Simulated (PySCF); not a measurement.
Gas-phase reaction: GaH + CH2OH + 2 CH3OH = Ga(OH)3 + 3 CH3

Method: PySCF energies (xtb for GFN2) plus ideal-gas RRHO corrections (1 bar). † marks an energy on the PBE0/def2-TZVP geometry and frequencies; other levels use their own. 6-31G* has spherical d functions here. Open shells (unrestricted): CH2OH (multiplicity 2), CH3 (multiplicity 2); the rest are closed-shell singlets. GFN2 has no spin-polarisation term. B3LYP is the form with VWN-RPA correlation. Ga: all electrons, no relativistic terms. No R ln 2 is added for the mirror-image form of CH2OH. GaH, Ga(OH)3: computed as isolated molecules; such fragments, hydroxides, amides, oligomers or adducts are transient or little studied in the gas. The harmonic model lacks anharmonicity and excited electronic states, which grow with temperature; levels with a mode under 35 cm⁻¹ are left out. Internal rotation in CH2OH, CH3OH is treated as a harmonic vibration of one conformer, which makes the entropy rough.

| level | ΔE electronic, kJ | ΔH°(298 K), kJ | ΔS°(298 K), J/K | ΔG°(1600 K), kJ |
|---|---|---|---|---|
| B3LYP/6-31G* | 1 | -28 | -10 | -57 |
| B3LYP/def2-TZVP† | -44 | -72 | -16 | -87 |
| BLYP/def2-TZVP† | -34 | -62 | -16 | -77 |
| GFN2-xTB | 166 | 142 | -10 | 115 |
| HF/6-31G* | -129 | -168 | -7 | -209 |
| PBE0/def2-SVP† | -22 | -50 | -16 | -65 |
| LDA/def2-TZVP† | 26 | -2 | -16 | -17 |
| ωB97X-V/def2-TZVP† | -51 | -79 | -16 | -94 |
ΔH° is lowest at HF/6-31G* and highest at GFN2-xTB. No reference value is set beside these.
